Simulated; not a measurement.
# Te on Pd(111): change of the work function, part 2 of 5

Wanted: Δφ(θ) for Te/Pd(111), starting from the hcp site.

Plane-wave DFT, LDA, built-in PAW.

So far, work function, upper face (eV): step 2 (the clean slab) 5.63.

### Step 3. Adsorbate added, k-mesh 4×4×1, coverage 0.111 ML

System of this step: Te/Pd(111). The cell holds 37 atoms: 36 Pd and 1 Te. Its edges and angles: a = 8.252 Å, b = 8.252 Å, c = 27.038 Å, α = 90.0°, β = 90.0°, γ = 60.0°. Vacuum lies along c.

The clean slab as it ended is repeated in the plane and the adsorbate is set on one face; the cell's size fixes the coverage, and the k-mesh shrinks with it to keep the sampling density about even. Adsorbate and upper layers relax, since the dipole depends on the height.

input.yaml

```yaml
crystal:
  lattice:
    - [8.2519361365, 0.0, 0.0]
    - [4.1259680682, 7.1463863246, 0.0]
    - [0.0, 0.0, 27.0378770084]
  atoms:
    - { symbol: Pd, position: [0.0, 0.0, 0.332866371] }
    - { symbol: Pd, position: [0.1111111111, 0.1111111111, 0.415931049] }
    - { symbol: Pd, position: [0.2222222222, 0.2222222222, 0.4961548087] }
    - { symbol: Pd, position: [0.0, 0.0, 0.5770130566] }
    - { symbol: Pd, position: [0.0, 0.3333333333, 0.332866371] }
    - { symbol: Pd, position: [0.1111111111, 0.4444444444, 0.415931049] }
    - { symbol: Pd, position: [0.2222222222, 0.5555555556, 0.4961548087] }
    - { symbol: Pd, position: [0.0, 0.3333333333, 0.5770130566] }
    - { symbol: Pd, position: [0.0, 0.6666666667, 0.332866371] }
    - { symbol: Pd, position: [0.1111111111, 0.7777777778, 0.415931049] }
    - { symbol: Pd, position: [0.2222222222, 0.8888888889, 0.4961548087] }
    - { symbol: Pd, position: [0.0, 0.6666666667, 0.5770130566] }
    - { symbol: Pd, position: [0.3333333333, 0.0, 0.332866371] }
    - { symbol: Pd, position: [0.4444444444, 0.1111111111, 0.415931049] }
    - { symbol: Pd, position: [0.5555555556, 0.2222222222, 0.4961548087] }
    - { symbol: Pd, position: [0.3333333333, 0.0, 0.5770130566] }
    - { symbol: Pd, position: [0.3333333333, 0.3333333333, 0.332866371] }
    - { symbol: Pd, position: [0.4444444444, 0.4444444444, 0.415931049] }
    - { symbol: Pd, position: [0.5555555556, 0.5555555556, 0.4961548087] }
    - { symbol: Pd, position: [0.3333333333, 0.3333333333, 0.5770130566] }
    - { symbol: Pd, position: [0.3333333333, 0.6666666667, 0.332866371] }
    - { symbol: Pd, position: [0.4444444444, 0.7777777778, 0.415931049] }
    - { symbol: Pd, position: [0.5555555556, 0.8888888889, 0.4961548087] }
    - { symbol: Pd, position: [0.3333333333, 0.6666666667, 0.5770130566] }
    - { symbol: Pd, position: [0.6666666667, 0.0, 0.332866371] }
    - { symbol: Pd, position: [0.7777777778, 0.1111111111, 0.415931049] }
    - { symbol: Pd, position: [0.8888888889, 0.2222222222, 0.4961548087] }
    - { symbol: Pd, position: [0.6666666667, 0.0, 0.5770130566] }
    - { symbol: Pd, position: [0.6666666667, 0.3333333333, 0.332866371] }
    - { symbol: Pd, position: [0.7777777778, 0.4444444444, 0.415931049] }
    - { symbol: Pd, position: [0.8888888889, 0.5555555556, 0.4961548087] }
    - { symbol: Pd, position: [0.6666666667, 0.3333333333, 0.5770130566] }
    - { symbol: Pd, position: [0.6666666667, 0.6666666667, 0.332866371] }
    - { symbol: Pd, position: [0.7777777778, 0.7777777778, 0.415931049] }
    - { symbol: Pd, position: [0.8888888889, 0.8888888889, 0.4961548087] }
    - { symbol: Pd, position: [0.6666666667, 0.6666666667, 0.5770130566] }
    - { symbol: Te, position: [0.2222222222, 0.2222222222, 0.667133629] }
kpoints:
  mp_grid: { grid: [4, 4, 1] }
hamiltonian:
  xc: lda
scf:
  occupations: { method: fermi_dirac, width: 0.1 }
  convergence: { dr2_threshold: 1.0e-08 }
efield:
  axis: 3
  dipole_correction: true
  ramp_position: 0.97
  ramp_width: 0.06
relax:
  f_tol: 0.02
  max_steps: 60
  constraints:
    - { sites: [0, 1, 4, 5, 8, 9, 12, 13, 16, 17, 20, 21, 24, 25, 28, 29, 32, 33] }
output:
  bader: true
  write_potential: true
  write_density: true
  volumetric_format: npy
```

Command:

```sh
$ dft run input.yaml --threads 4 --pin off --max-ram 12288MiB --backend cpu --events-out ev --progress --plain --runs-dir out
```

Numbers of over 12 decimals in the logs are rounded to 6 here.

Log:

```text
[...]
Crystal: 37 atoms, lattice volume = 1594.465 Å³
Basis set: ecut = 420 eV, 31141 PW (Γ)
Bands: 399, of which v1, the nominal top of the filled ones, is band 332 counted from 1 (331 counted from 0)
Symmetry: 6 space group operations
[...]
k-points: 4 of 16 (time reversal used)
[...]
SCF iter   1: F=—  HF=-253220.763763 eV  |F-HF|=—  |Δ(HF+E_count)|=         —  Δρ=1.36e-2  dr2=1.51e1  ethr=1.77e-3  p=0.080 e·Å  D=9.05e-3 V/Å  ΔV_dip=-0.24 eV  dr2_dipole=2.37e-1  V_vac-E_F(+/−)=4.86/5.10 eV  ⟨swp⟩=7.8  Hψ=7141  notcnv=0  defer=96
[...]
SCF iter  15: F=-253220.085768 eV  HF=-253220.085768 eV  |F-HF|=1.80e-9  |Δ(HF+E_count)|=  4.07e-10  Δρ=2.76e-7  dr2=2.48e-9  ethr=1.51e-12  p=0.111 e·Å  D=1.26e-2 V/Å  ΔV_dip=-0.34 eV  dr2_dipole=1.31e-10  V_vac-E_F(+/−)=5.30/5.64 eV  ⟨swp⟩=8.5  Hψ=9362  notcnv=0
SCF 1 converged in 15 iterations: F = -253220.085768 eV  dr2 = 2.48e-9
[...]
relax step   1: F+E_penalty+E_count = -253220.08576776 eV  Δ(F+E_penalty+E_count) = +0.000e0 eV  max|allowed force component| = 3.408e0 eV/Å  Δτ_max = 0.0000 Å  (15 SCF iters, accepted)
[...]
iter 1 solved again at ethr=1.35e-4 eV; its pass at ethr=3.10e-3 eV (dr2=8.95e-1 eV) is discarded
[...]
SCF iter  13: F=-253220.833767 eV  HF=-253220.833767 eV  |F-HF|=4.89e-9  |Δ(HF+E_count)|=   3.78e-9  Δρ=3.64e-7  dr2=5.54e-9  ethr=1.51e-12  p=0.155 e·Å  D=1.76e-2 V/Å  ΔV_dip=-0.47 eV  dr2_dipole=4.48e-10  V_vac-E_F(+/−)=5.16/5.63 eV  ⟨swp⟩=8.0  Hψ=8940  notcnv=0
SCF 2 converged in 13 iterations: F = -253220.833767 eV  dr2 = 5.54e-9
relax step   2: F+E_penalty+E_count = -253220.83376675 eV  Δ(F+E_penalty+E_count) = -7.480e-1 eV  max|allowed force component| = 2.696e0 eV/Å  Δτ_max = 0.1949 Å  (13 SCF iters, accepted)
SCF iter   1: F=—  HF=-253221.292545 eV  |F-HF|=—  |Δ(HF+E_count)|=         —  Δρ=2.92e-3  dr2=5.27e-1  ethr=1.28e-3  p=0.155 e·Å  D=1.76e-2 V/Å  ΔV_dip=-0.47 eV  dr2_dipole=1.54e-1  V_vac-E_F(+/−)=5.16/5.63 eV  ⟨swp⟩=5.0  Hψ=3199  notcnv=0  defer=155
[...]
SCF iter  12: F=-253221.253595 eV  HF=-253221.253595 eV  |F-HF|=4.63e-9  |Δ(HF+E_count)|=   1.04e-8  Δρ=4.84e-7  dr2=8.27e-9  ethr=1.51e-12  p=0.183 e·Å  D=2.08e-2 V/Å  ΔV_dip=-0.56 eV  dr2_dipole=5.15e-12  V_vac-E_F(+/−)=5.07/5.63 eV  ⟨swp⟩=8.8  Hψ=9606  notcnv=0
SCF 3 converged in 12 iterations: F = -253221.253595 eV  dr2 = 8.27e-9
relax step   3: F+E_penalty+E_count = -253221.25359470 eV  Δ(F+E_penalty+E_count) = -4.198e-1 eV  max|allowed force component| = 7.584e-1 eV/Å  Δτ_max = 0.1950 Å  (12 SCF iters, accepted)
[...]
relax step   4: F+E_penalty+E_count = -253221.34437180 eV  Δ(F+E_penalty+E_count) = -9.078e-2 eV  max|allowed force component| = 1.136e-1 eV/Å  Δτ_max = 0.1953 Å  (13 SCF iters, accepted)
[...]
relax step   5: F+E_penalty+E_count = -253221.35380772 eV  Δ(F+E_penalty+E_count) = -9.436e-3 eV  max|allowed force component| = 2.209e-2 eV/Å  Δτ_max = 0.0362 Å  (11 SCF iters, accepted)
SCF iter   1: F=—  HF=-253221.351763 eV  |F-HF|=—  |Δ(HF+E_count)|=         —  Δρ=1.22e-4  dr2=3.82e-4  ethr=4.70e-7  p=0.182 e·Å  D=2.06e-2 V/Å  ΔV_dip=-0.56 eV  dr2_dipole=3.60e-5  V_vac-E_F(+/−)=5.07/5.63 eV  ⟨swp⟩=2.2  Hψ=2652  notcnv=0  defer=156
[...]
SCF iter   9: F=-253221.353922 eV  HF=-253221.353922 eV  |F-HF|=2.91e-10  |Δ(HF+E_count)|=   3.17e-9  Δρ=1.62e-7  dr2=8.24e-10  ethr=1.51e-12  p=0.182 e·Å  D=2.06e-2 V/Å  ΔV_dip=-0.56 eV  dr2_dipole=3.07e-11  V_vac-E_F(+/−)=5.07/5.63 eV  ⟨swp⟩=8.0  Hψ=9059  notcnv=0
SCF 6 converged in 9 iterations: F = -253221.353922 eV  dr2 = 8.24e-10
relax step   6: F+E_penalty+E_count = -253221.35392173 eV  Δ(F+E_penalty+E_count) = -1.140e-4 eV  max|allowed force component| = 2.567e-3 eV/Å  Δτ_max = 0.0019 Å  (9 SCF iters, accepted)
NSCF: frozen V_eff on 4 k-points
[...]
SCF converged after 9 iterations
Free energy (F): -253221.353922 eV
[...]
Internal energy: -253219.068937 eV  (E = F + TS)
E sigma→0 (E₀):  -253220.211430 eV
Entropy (-TS):   -2.284984 eV (-61.756 meV/atom)
Fermi energy:    3.218644 eV
Dipole field:    D = 0.020616 V/Å  (p = 0.181658 e·Å, saw-weighted, corrected)
Work function:   Φ+ = 5.0746 eV   Φ− = 5.6320 eV
[...]
--- Forces (eV/Å), atoms counted from 1 ---
  atom   1  Pd     0.00041792     0.00024128     0.31330769
  atom   2  Pd     0.01530355     0.00883551    -0.27009984
  atom   3  Pd     0.00000000     0.00000000    -0.00137651
  atom   4  Pd    -0.00031423    -0.00018142    -0.00123569
  atom   5  Pd    -0.00085102     0.00049134     0.32749044
  atom   6  Pd     0.00000000    -0.01767102    -0.27009984
  atom   7  Pd     0.00042884     0.00000228     0.00053201
  atom   8  Pd    -0.00050230     0.00029000    -0.00021603
  atom   9  Pd     0.00000000    -0.00048257     0.31330769
  atom  10  Pd    -0.02741108     0.01582580    -0.41422552
  atom  11  Pd     0.00021244    -0.00037253     0.00053201
  atom  12  Pd    -0.00000000     0.00036284    -0.00123569
  atom  13  Pd     0.00000000    -0.00098268     0.32749044
  atom  14  Pd    -0.01530355     0.00883551    -0.27009984
  atom  15  Pd     0.00021640     0.00037025     0.00053201
  atom  16  Pd     0.00000000    -0.00058000    -0.00021603
  atom  17  Pd     0.00085102     0.00049134     0.32749044
  atom  18  Pd    -0.00074324    -0.00042911    -0.27031695
  atom  19  Pd     0.00000000     0.00000000     0.00168651
  atom  20  Pd     0.00050230     0.00029000    -0.00021603
  atom  21  Pd     0.01727228    -0.00997216     0.31320533
  atom  22  Pd    -0.00000000     0.00085822    -0.27031695
  atom  23  Pd    -0.00021244    -0.00037253     0.00053201
  atom  24  Pd    -0.00052338     0.00030217    -0.00030877
  atom  25  Pd    -0.00041792     0.00024128     0.31330769
  atom  26  Pd     0.00000000    -0.03165159    -0.41422552
  atom  27  Pd    -0.00021640     0.00037025     0.00053201
  atom  28  Pd     0.00031423    -0.00018142    -0.00123569
  atom  29  Pd    -0.00000000     0.01994431     0.31320533
  atom  30  Pd     0.00074324    -0.00042911    -0.27031695
  atom  31  Pd    -0.00042884     0.00000228     0.00053201
  atom  32  Pd     0.00000000    -0.00060434    -0.00030877
  atom  33  Pd    -0.01727228    -0.00997216     0.31320533
  atom  34  Pd     0.02741108     0.01582580    -0.41422552
  atom  35  Pd    -0.00000000     0.00000000     0.00006774
  atom  36  Pd     0.00052338     0.00030217    -0.00030877
  atom  37  Te     0.00000000     0.00000000     0.00256687
  max |Σ_I F_I| component: 1.06e-3 eV/Å
--- Band table (eV) ---
  k-point 0: bands = [... 328 lower, 2.9088, 2.9088, 2.9639, 2.9640, 2.9701, 2.9701, 2.9769, 2.9769, ... 63 higher]
  k-point 1: bands = [... 328 lower, 3.0827, 3.0831, 3.1229, 3.1541, 3.1713, 3.1915, 3.2166, 3.2344, ... 63 higher]
  k-point 2: bands = [... 328 lower, 3.1569, 3.1642, 3.1705, 3.1802, 3.2434, 3.2937, 3.3489, 3.3630, ... 63 higher]
  k-point 3: bands = [... 328 lower, 3.1502, 3.1858, 3.2042, 3.2142, 3.2197, 3.2709, 3.3226, 3.3670, ... 63 higher]
--- Relaxed structure (6 steps of the walk, 6 accepted, 0 SCFs on fresh bases) ---
  F+E_penalty+E_count = -253221.35392173 eV   max|allowed force component| = 2.567e-3 eV/Å
  atoms:
    - { symbol: Pd, position: [-1.1111107654569529e-11, -1.1111107654569529e-11, 0.332866] }
    - { symbol: Pd, position: [0.111111, 0.111111, 0.415931] }
    - { symbol: Pd, position: [0.222222, 0.222222, 0.496731] }
    - { symbol: Pd, position: [-0.00111307, -0.00111307, 0.577555] }
    - { symbol: Pd, position: [2.2222224060897133e-11, 0.333333, 0.332866] }
    - { symbol: Pd, position: [0.111111, 0.444444, 0.415931] }
    - { symbol: Pd, position: [0.222357, 0.555566, 0.496510] }
    - { symbol: Pd, position: [-0.011064, 0.338865, 0.578401] }
    - { symbol: Pd, position: [-1.1111167541599798e-11, 0.666667, 0.332866] }
    - { symbol: Pd, position: [0.111111, 0.777778, 0.415931] }
    - { symbol: Pd, position: [0.222357, 0.888744, 0.496510] }
    - { symbol: Pd, position: [-0.00111307, 0.668893, 0.577555] }
    - { symbol: Pd, position: [0.333333, 2.222222843677617e-11, 0.332866] }
    - { symbol: Pd, position: [0.444444, 0.111111, 0.415931] }
    - { symbol: Pd, position: [0.555566, 0.222357, 0.496510] }
    - { symbol: Pd, position: [0.338865, -0.011064, 0.578401] }
    - { symbol: Pd, position: [0.333333, 0.333333, 0.332866] }
    - { symbol: Pd, position: [0.444444, 0.444444, 0.415931] }
    - { symbol: Pd, position: [0.555556, 0.555556, 0.496305] }
    - { symbol: Pd, position: [0.338865, 0.338865, 0.578401] }
    - { symbol: Pd, position: [0.333333, 0.666667, 0.332866] }
    - { symbol: Pd, position: [0.444444, 0.777778, 0.415931] }
    - { symbol: Pd, position: [0.555566, 0.888744, 0.496510] }
    - { symbol: Pd, position: [0.333328, 0.666669, 0.577594] }
    - { symbol: Pd, position: [0.666667, -1.1111107654569529e-11, 0.332866] }
    - { symbol: Pd, position: [0.777778, 0.111111, 0.415931] }
    - { symbol: Pd, position: [0.888744, 0.222357, 0.496510] }
    - { symbol: Pd, position: [0.668893, -0.00111307, 0.577555] }
    - { symbol: Pd, position: [0.666667, 0.333333, 0.332866] }
    - { symbol: Pd, position: [0.777778, 0.444444, 0.415931] }
    - { symbol: Pd, position: [0.888744, 0.555566, 0.496510] }
    - { symbol: Pd, position: [0.666669, 0.333328, 0.577594] }
    - { symbol: Pd, position: [0.666667, 0.666667, 0.332866] }
    - { symbol: Pd, position: [0.777778, 0.777778, 0.415931] }
    - { symbol: Pd, position: [0.888889, 0.888889, 0.496276] }
    - { symbol: Pd, position: [0.666669, 0.666669, 0.577594] }
    - { symbol: Te, position: [0.222222, 0.222222, 0.646850] }
--- Bader charges: 37 sites ---
  site symbol  charge [e]  shift [e]
     0     Pd     -0.0298     0.0000
     1     Pd      0.0314     0.0000
     2     Pd      0.0187     0.0000
     3     Pd     -0.0317     0.0001
     4     Pd     -0.0356     0.0000
     5     Pd      0.0314     0.0000
     6     Pd      0.0192     0.0000
     7     Pd     -0.1092     0.0016
     8     Pd     -0.0298     0.0000
     9     Pd      0.0283     0.0000
    10     Pd      0.0192     0.0000
    11     Pd     -0.0317     0.0001
    12     Pd     -0.0356     0.0000
    13     Pd      0.0314     0.0000
    14     Pd      0.0192     0.0000
    15     Pd     -0.1092     0.0016
    16     Pd     -0.0356     0.0000
    17     Pd      0.0330     0.0000
    18     Pd      0.0350     0.0001
    19     Pd     -0.1091     0.0016
    20     Pd     -0.0368     0.0000
    21     Pd      0.0330     0.0000
    22     Pd      0.0192     0.0000
    23     Pd     -0.0382     0.0000
    24     Pd     -0.0298     0.0000
    25     Pd      0.0283     0.0000
    26     Pd      0.0192     0.0000
    27     Pd     -0.0317     0.0001
    28     Pd     -0.0368     0.0000
    29     Pd      0.0331     0.0000
    30     Pd      0.0192     0.0000
    31     Pd     -0.0382     0.0000
    32     Pd     -0.0368     0.0000
    33     Pd      0.0283     0.0000
    34     Pd      0.0323     0.0001
    35     Pd     -0.0382     0.0000
    36     Te      0.3640     0.0048
  estimated error of the sums over rays = 2.3e-4 e
```

Run time: 19 min. Hardware: 4 threads of Arm Neoverse V1, shared host; peak memory 8.1 GiB.

The steps of the relaxation:

| step | energy less that of the first step (eV) | largest force component (eV/Å) |
| --- | --- | --- |
| 1 | 0.0000 | 3.4079 |
| 2 | -0.7480 | 2.6956 |
| 3 | -1.1678 | 0.7584 |
| 4 | -1.2586 | 0.1136 |
| 5 | -1.2680 | 0.0221 |
| 6 | -1.2682 | 0.0026 |

Forces are held to the 6 operations that the run works with; a distortion that breaks them can't arise in this run.

The atoms that moved most (Å):

| atom | dx | dy | dz | length |
| --- | --- | --- | --- | --- |
| Te37 | 0.000 | 0.000 | -0.548 | 0.548 |
| Pd8 | -0.068 | 0.040 | 0.038 | 0.088 |
| Pd16 | 0.000 | -0.079 | 0.038 | 0.088 |
| Pd20 | 0.068 | 0.040 | 0.038 | 0.088 |
| Pd12 | 0.000 | 0.016 | 0.015 | 0.022 |
| Pd4 | -0.014 | -0.008 | 0.015 | 0.022 |
| Pd28 | 0.014 | -0.008 | 0.015 | 0.022 |
| Pd24 | 0.000 | 0.000 | 0.016 | 0.016 |

Final coordinates:

```cif
data_structure
_symmetry_space_group_name_H-M 'P 1'
_symmetry_Int_Tables_number 1
_cell_length_a 8.2519
_cell_length_b 8.2519
_cell_length_c 27.0379
_cell_angle_alpha 90.000
_cell_angle_beta 90.000
_cell_angle_gamma 60.000
_cell_volume 1594.46
loop_
_atom_site_label
_atom_site_type_symbol
_atom_site_fract_x
_atom_site_fract_y
_atom_site_fract_z
_atom_site_occupancy
Pd1 Pd 0.00000 0.00000 0.33287 1
Pd2 Pd 0.11111 0.11111 0.41593 1
Pd3 Pd 0.22222 0.22222 0.49673 1
Pd4 Pd 0.99889 0.99889 0.57756 1
Pd5 Pd 0.00000 0.33333 0.33287 1
Pd6 Pd 0.11111 0.44444 0.41593 1
Pd7 Pd 0.22236 0.55557 0.49651 1
Pd8 Pd 0.98894 0.33887 0.57840 1
Pd9 Pd 0.00000 0.66667 0.33287 1
Pd10 Pd 0.11111 0.77778 0.41593 1
Pd11 Pd 0.22236 0.88874 0.49651 1
Pd12 Pd 0.99889 0.66889 0.57756 1
Pd13 Pd 0.33333 0.00000 0.33287 1
Pd14 Pd 0.44444 0.11111 0.41593 1
Pd15 Pd 0.55557 0.22236 0.49651 1
Pd16 Pd 0.33887 0.98894 0.57840 1
Pd17 Pd 0.33333 0.33333 0.33287 1
Pd18 Pd 0.44444 0.44444 0.41593 1
Pd19 Pd 0.55556 0.55556 0.49631 1
Pd20 Pd 0.33887 0.33887 0.57840 1
Pd21 Pd 0.33333 0.66667 0.33287 1
Pd22 Pd 0.44444 0.77778 0.41593 1
Pd23 Pd 0.55557 0.88874 0.49651 1
Pd24 Pd 0.33333 0.66667 0.57759 1
Pd25 Pd 0.66667 0.00000 0.33287 1
Pd26 Pd 0.77778 0.11111 0.41593 1
Pd27 Pd 0.88874 0.22236 0.49651 1
Pd28 Pd 0.66889 0.99889 0.57756 1
Pd29 Pd 0.66667 0.33333 0.33287 1
Pd30 Pd 0.77778 0.44444 0.41593 1
Pd31 Pd 0.88874 0.55557 0.49651 1
Pd32 Pd 0.66667 0.33333 0.57759 1
Pd33 Pd 0.66667 0.66667 0.33287 1
Pd34 Pd 0.77778 0.77778 0.41593 1
Pd35 Pd 0.88889 0.88889 0.49628 1
Pd36 Pd 0.66667 0.66667 0.57759 1
Te37 Te 0.22222 0.22222 0.64685 1
```

Numbers from this step:

```yaml
energy_at_zero_smearing: -253220.2114 eV
work_function_upper_face: 5.075 eV
work_function_lower_face: 5.632 eV
dipole_along_the_normal: 0.1817 e·Å
step_between_the_vacuum_levels: -0.5574 eV
```

Running mean over 2.246 Å of the planar mean; the ramp of the sawtooth is left out. The electron's electrostatic potential energy less the Fermi level by z:

z (Å), electron's electrostatic potential energy less the Fermi level (eV) and a bar from the least value:
```
      3.5       5.63 ##############################
      4.0       5.63 ##############################
      4.5       5.63 ##############################
      5.0       5.63 ##############################
      5.5       5.62 ##############################
      6.0       5.58 ##############################
      6.5       5.43 ##############################
      7.0       4.77 ############################
      7.5       2.13 #######################
      8.0      -2.84 #############
      8.5      -6.81 #####
      9.0      -8.06 ##
      9.5      -8.25 ##
     10.0      -8.31 ##
     10.5      -8.35 ##
     11.0      -8.44 #
     11.5      -8.65 #
     12.0      -9.05 
     12.5      -9.15 
     13.0      -8.81 #
     13.5      -8.60 #
     14.0      -8.75 #
     14.5      -8.92 
     15.0      -8.75 #
     15.5      -8.50 #
     16.0      -7.91 ###
     16.5      -4.84 #########
     17.0      -0.05 ##################
     17.5       3.05 #########################
     18.0       4.06 ###########################
     18.5       4.44 ############################
     19.0       4.65 ############################
     19.5       4.93 #############################
     20.0       5.04 #############################
     20.5       5.07 #############################
     21.0       5.07 #############################
     21.5       5.07 #############################
     22.0       5.07 #############################
     22.5       5.07 #############################
     23.0       5.07 #############################
     23.5       5.07 #############################
```

The relaxation took 6 steps and lowered the energy by 1.3 eV; the largest force on the free atoms ends at 0.0026 eV/Å.

The covered face has 5.07 eV, -0.55 eV against the clean one; the bare back face has moved by -0.02 eV, a measure of how thin the slab is.

(Continued in part 3 of 5.)

[Logs are printed without paths, hosts, clocks, repeated set-up lines and the standing remarks that a program may print on its own settings, such as how far it seeks lower states.]

[Hosts, paths, dates, database ids (printed as entryN), source tags and the programs' standing remarks are cut or masked in the printed files.]

[Maps of the electrostatic potential energy from the program leave out the sawtooth potential of an applied field or a dipole correction, so their vacuum need not be flat; planar profiles and work functions include it.]
